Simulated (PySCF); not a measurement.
PySCF input file for C2Br2ClF, SMILES FC(Cl)=C(Br)Br, TDA-PBE0/def2-SVPD. Coordinates come from a PBE-D3(BJ)/def2-SVP optimisation. This is a generated structure with no PubChem entry under its InChIKey; it may be hypothetical.

```python
import numpy as np
from pyscf import gto, scf, dft, tdscf

mol = gto.M(
    atom='''
    F    -2.39847704   -0.26761625    0.00000000
    C    -1.15788260   -0.74546685    0.00000000
    Cl   -1.08003850   -2.46147479    0.00000000
    C    -0.07872613    0.07799086    0.00000000
    Br   -0.33237051    1.94616647    0.00000000
    Br    1.68570194   -0.56735294    0.00000000
    ''',
    basis='def2-SVPD',
    charge=0,
    spin=0,
    symmetry=True,
    max_memory=1600,
    verbose=4,
)
mf = dft.RKS(mol, xc='pbe0').density_fit(auxbasis='def2-universal-jkfit')
mf.grids.level = 3
mf.conv_tol = 1e-9
mf.max_cycle = 100
mf.kernel()
mf.grids = dft.Grids(mol).set(level=1).build(with_non0tab=True)  # coarser grid for the response kernel
td = tdscf.TDA(mf)
td.singlet = True
td.nstates = 10
td.conv_tol = 1e-4
td.positive_eig_threshold = 1e-6
td.kernel(x0=td.get_init_guess(mf, 15))
td.analyze()
tt = tdscf.TDA(mf)
tt.singlet = False
tt.nstates = 4
tt.conv_tol = 1e-4
tt.positive_eig_threshold = 1e-6
tt.kernel(x0=tt.get_init_guess(mf, 9))
tt.analyze(verbose=3)
```

Output:

```
PySCF version 2.14.0

[INPUT] verbose = 4
[INPUT] num. atoms = 6
[INPUT] num. electrons = 108
[INPUT] charge = 0
[INPUT] spin (= nelec alpha-beta = 2S) = 0
[INPUT] symmetry True subgroup None
[INPUT] Mole.unit = angstrom
[INPUT] Symbol           X                Y                Z      unit          X                Y                Z       unit  Magmom
[INPUT]  1 F     -2.398477040000  -0.267616250000   0.000000000000 AA   -4.532464721657  -0.505721418983   0.000000000000 Bohr   0.0
[INPUT]  2 C     -1.157882600000  -0.745466850000   0.000000000000 AA   -2.188080998399  -1.408728181442   0.000000000000 Bohr   0.0
[INPUT]  3 Cl    -1.080038500000  -2.461474790000   0.000000000000 AA   -2.040976968986  -4.651513215621   0.000000000000 Bohr   0.0
[INPUT]  4 C     -0.078726130000   0.077990860000   0.000000000000 AA   -0.148770824547   0.147381365619   0.000000000000 Bohr   0.0
[INPUT]  5 Br    -0.332370510000   1.946166470000   0.000000000000 AA   -0.628089235782   3.677721621112   0.000000000000 Bohr   0.0
[INPUT]  6 Br     1.685701940000  -0.567352940000   0.000000000000 AA    3.185514994248  -1.072141672567   0.000000000000 Bohr   0.0

nuclear repulsion = 788.320543654182
point group symmetry = Cs
symmetry origin: [-3.32451827e-09 -1.22482245e-09  0.00000000e+00]
symmetry axis x: [1.00000000e+00 2.46978661e-09 0.00000000e+00]
symmetry axis y: [-2.46978661e-09  1.00000000e+00  0.00000000e+00]
symmetry axis z: [0. 0. 1.]
num. orbitals of irrep A' = 119
num. orbitals of irrep A" = 53
number of shells = 66
number of NR pGTOs = 304
number of NR cGTOs = 172
basis = def2-SVPD
ecp = {}


[settings echo left out]
init E= -5781.41981576846
HOMO (A") = -0.24024696446707  LUMO (A') = -0.0701079873391546  gap/eV = 4.62972
cycle= 1 E= -5782.65670800467  delta_E= -1.24  |g|= 0.518  |ddm|= 4.33
HOMO (A") = -0.309212716416836  LUMO (A") = -0.113474358338929  gap/eV = 5.32631
cycle= 2 E= -5782.55273675699  delta_E= 0.104  |g|= 0.863  |ddm|= 2.86
HOMO (A") = -0.268535378875673  LUMO (A') = -0.0478719684490674  gap/eV = 6.00456
cycle= 3 E= -5782.71166839385  delta_E= -0.159  |g|= 0.0874  |ddm|= 1.71
HOMO (A") = -0.272432714007835  LUMO (A') = -0.0496854105300129  gap/eV = 6.06126
cycle= 4 E= -5782.71264578968  delta_E= -0.000977  |g|= 0.0393  |ddm|= 0.156
HOMO (A") = -0.271629135512721  LUMO (A') = -0.0469319160053239  gap/eV = 6.11432
cycle= 5 E= -5782.7129296025  delta_E= -0.000284  |g|= 0.0176  |ddm|= 0.0806
HOMO (A") = -0.271995692039899  LUMO (A') = -0.0481290346454575  gap/eV = 6.09172
cycle= 6 E= -5782.71300328163  delta_E= -7.37e-05  |g|= 0.00307  |ddm|= 0.0262
HOMO (A") = -0.272071146184165  LUMO (A') = -0.0479828367695854  gap/eV = 6.09775
cycle= 7 E= -5782.71300509303  delta_E= -1.81e-06  |g|= 0.00111  |ddm|= 0.00508
HOMO (A") = -0.271990522260625  LUMO (A') = -0.047961746996334  gap/eV = 6.09613
cycle= 8 E= -5782.71300536606  delta_E= -2.73e-07  |g|= 0.000191  |ddm|= 0.00183
HOMO (A") = -0.271995817283002  LUMO (A') = -0.0479744979025618  gap/eV = 6.09593
cycle= 9 E= -5782.71300537553  delta_E= -9.46e-09  |g|= 6.12e-05  |ddm|= 0.000483
HOMO (A") = -0.271998031149264  LUMO (A') = -0.0479724244775159  gap/eV = 6.09605
cycle= 10 E= -5782.71300537658  delta_E= -1.05e-09  |g|= 1.1e-05  |ddm|= 0.000113
HOMO (A") = -0.271997939966268  LUMO (A') = -0.0479726768494846  gap/eV = 6.09604
cycle= 11 E= -5782.71300537661  delta_E= -3.55e-11  |g|= 3.9e-06  |ddm|= 2.16e-05
HOMO (A") = -0.271997657799623  LUMO (A') = -0.047972772214286  gap/eV = 6.09603
Extra cycle  E= -5782.71300537661  delta_E= 8.19e-12  |g|= 4.97e-06  |ddm|= 1.34e-05
converged SCF energy = -5782.71300537661
tot grids = 36640
Overwritten attributes  positive_eig_threshold  of <class 'pyscf.tdscf.rks.TDA'>


******** <class 'pyscf.tdscf.rks.TDA'> for <class 'pyscf.df.df_jk.DFSymAdaptedRKS'> ********
nstates = 10 singlet
deg_eia_thresh = 1.000e-03
wfnsym = None
conv_tol = 0.0001
eigh lindep = 1e-12
eigh level_shift = 0
eigh max_cycle = 100


Excitation energies (eV)
[4.7479381  4.9283565  5.92322782 6.17266185 6.24507652 6.26988895
 6.3738073  6.48079212 6.78798703 6.80995998]

** Singlet excitation energies and oscillator strengths **
Excited State   1:   A"      4.74794 eV    261.13 nm  f=0.0000
      54 -> 55        0.70042
Excited State   2:   A"      4.92836 eV    251.57 nm  f=0.0000
      54 -> 57       -0.69771
Excited State   3:   A'      5.92323 eV    209.32 nm  f=0.0219
      51 -> 57       -0.12966
      53 -> 55       -0.68087
Excited State   4:   A"      6.17266 eV    200.86 nm  f=0.0000
      53 -> 56       -0.70006
Excited State   5:   A'      6.24508 eV    198.53 nm  f=0.2718
      48 -> 56        0.10879
      51 -> 55        0.12029
      53 -> 57        0.35633
      54 -> 56       -0.56168
Excited State   6:   A"      6.26989 eV    197.75 nm  f=0.0000
      52 -> 55        0.68548
Excited State   7:   A'      6.37381 eV    194.52 nm  f=0.1686
      51 -> 55        0.19679
      53 -> 57        0.55374
      54 -> 56        0.35913
Excited State   8:   A"      6.48079 eV    191.31 nm  f=0.0071
      54 -> 58        0.68866
Excited State   9:   A'      6.78799 eV    182.65 nm  f=0.0010
      51 -> 55       -0.64305
      52 -> 56        0.14689
      53 -> 57        0.23112
Excited State  10:   A'      6.80996 eV    182.06 nm  f=0.0423
      51 -> 55       -0.14751
      51 -> 57       -0.24737
      52 -> 56       -0.63087

** Transition electric dipole moments (AU) **
state          X           Y           Z        Dip. S.      Osc.
  1         0.0000     -0.0000      0.0195      0.0004      0.0000
  2         0.0000      0.0000     -0.0138      0.0002      0.0000
  3         0.2288     -0.3138     -0.0000      0.1508      0.0219
  4         0.0000      0.0000      0.0073      0.0001      0.0000
  5        -0.9119     -0.9721     -0.0000      1.7767      0.2718
  6        -0.0000      0.0000     -0.0019      0.0000      0.0000
  7         0.6644      0.7990      0.0000      1.0798      0.1686
  8        -0.0000     -0.0000     -0.2115      0.0447      0.0071
  9        -0.0617      0.0474      0.0000      0.0061      0.0010
 10         0.4446     -0.2359     -0.0000      0.2533      0.0423

** Transition velocity dipole moments (imaginary part, AU) **
state          X           Y           Z        Dip. S.      Osc.
  1         0.0000     -0.0000     -0.0875      0.0077      0.0293
  2         0.0000      0.0000      0.0355      0.0013      0.0046
  3         0.0651     -0.0623     -0.0000      0.0081      0.0249
  4         0.0000      0.0000      0.0050      0.0000      0.0001
  5        -0.0088     -0.0558      0.0000      0.0032      0.0093
  6        -0.0000      0.0000     -0.0147      0.0002      0.0006
  7         0.0968      0.1216      0.0000      0.0242      0.0687
  8        -0.0000      0.0000     -0.1225      0.0150      0.0420
  9        -0.0437     -0.0263     -0.0000      0.0026      0.0069
 10         0.0318     -0.0351     -0.0000      0.0022      0.0060

** Transition magnetic dipole moments (imaginary part, AU) **
state          X           Y           Z
  1         0.0700     -0.0206     -0.0000
  2         0.1333      0.1510     -0.0000
  3        -0.0000      0.0000     -0.7375
  4        -0.2879     -0.3094      0.0000
  5         0.0000     -0.0000     -0.0770
  6        -0.3422     -0.2290      0.0000
  7        -0.0000      0.0000      0.4116
  8         0.0085      0.2557      0.0000
  9         0.0000      0.0000      0.0170
 10         0.0000      0.0000      0.1026


******** <class 'pyscf.tdscf.rks.TDA'> for <class 'pyscf.df.df_jk.DFSymAdaptedRKS'> ********
nstates = 4 triplet
deg_eia_thresh = 1.000e-03
wfnsym = None
conv_tol = 0.0001
eigh lindep = 1e-12
eigh level_shift = 0
eigh max_cycle = 100


Excitation energies (eV)
[3.59209872 4.20580051 4.4520986  5.15454998]

** Triplet excitation energies and oscillator strengths **
Excited State   1:   A'      3.59210 eV    345.16 nm  f=0.0000
Excited State   2:   A"      4.20580 eV    294.79 nm  f=0.0000
Excited State   3:   A"      4.45210 eV    278.48 nm  f=0.0000
Excited State   4:   A'      5.15455 eV    240.53 nm  f=0.0000
```

The calculation finished and met its thresholds.

Cost: about 3 core-minutes (a rough figure).
